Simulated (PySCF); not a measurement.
Gas-phase reaction: 2 Cl + 3 InH ⇌ 2 InCl + InH3

Energies from PySCF, thermal terms from the rigid-rotor harmonic-oscillator model, ideal gas at 1 bar. † marks an energy on the PBE0/def2-TZVP geometry and frequencies. CCSD(T) freezes the core. Open shells (unrestricted): Cl (multiplicity 2, electronic degeneracy 6); the rest are closed-shell singlets. Spin-orbit splitting is ignored; it lowers the true energy and changes the entropy of Cl. In: scalar-relativistic def2 core potential, no spin-orbit coupling. InH, InH3: computed as isolated molecules; such fragments, hydroxides, amides, oligomers or adducts are transient or little studied in the gas. CCSD(T) isn't extrapolated to the basis-set limit; its ΔH°(298 K) is -733.0 kJ in def2-SVP and -786.2 kJ in def2-TZVPP. The harmonic model lacks anharmonicity and excited electronic states, which grow with temperature; levels with a mode under 35 cm⁻¹ are left out.

```tsv
level	ΔE electronic, kJ	ΔH°(298 K), kJ	ΔS°(298 K), J/K	ΔG°(1400 K), kJ
BLYP/def2-TZVP†	-776	-763	-234	-430
CCSD(T)/def2-SVP†	-746	-733	-234	-400
HF/def2-TZVP†	-661	-648	-234	-315
M06-2X/def2-TZVP†	-840	-826	-234	-493
PBE/def2-TZVP†	-833	-820	-234	-487
PBE0/def2-SVP†	-816	-803	-234	-470
ωB97M-V/def2-TZVP†	-835	-821	-234	-488
ωB97X-V/def2-TZVP†	-838	-825	-234	-492
```
ΔH° is lowest at M06-2X/def2-TZVP† and highest at HF/def2-TZVP†. No reference value is set beside these.
